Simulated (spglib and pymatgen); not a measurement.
Simulated powder pattern, Co Kα, λ = 1.79026 Å (kinematic, ideal powder, no thermal factors, no anomalous dispersion; the 14 strongest lines at most, above 1 %, up to 2θ = 90°):

```
2θ (°)  I/Imax (%)
------  ----------
34.40           17
34.41           44
40.96           27
40.98           15
47.65           18
47.67           33
48.56          100
48.58           48
51.19           42
54.55           13
67.54           12
72.53           19
80.11           23
88.81           18
```

Question: To which candidate does the pattern belong?
A) CeGaCu4, Cmmm (No. 65), a = 5.1142 Å, b = 8.8644 Å, c = 4.1444 Å, α = β = γ = 90.00°
B) CeZnGa, P6₃/mmc (No. 194), a = b = 4.4724 Å, c = 7.4637 Å, α = β = 90.00°, γ = 120.00°
C) SmGa3Cu, I-4m2 (No. 119), a = b = 4.1160 Å, c = 10.5865 Å, α = β = γ = 90.00°
D) CeGa2Cu3, Cmmm (No. 65), a = 5.2782 Å, b = 8.8440 Å, c = 4.1447 Å, α = β = γ = 90.00°

Answer: A, CeGaCu4, Cmmm (No. 65), a = 5.1142 Å, b = 8.8644 Å, c = 4.1444 Å, α = β = γ = 90.00°

Other candidates: CeGa2Cu3, DFT-relaxed, Materials Project mp-1226676; CeZnGa, DFT-relaxed, Materials Project mp-1018671; SmGa3Cu, DFT-relaxed, Materials Project mp-1219014.

Structure: Materials Project mp-1226702, relaxed with DFT. Worked out with spglib and pymatgen to 0.01 Å.
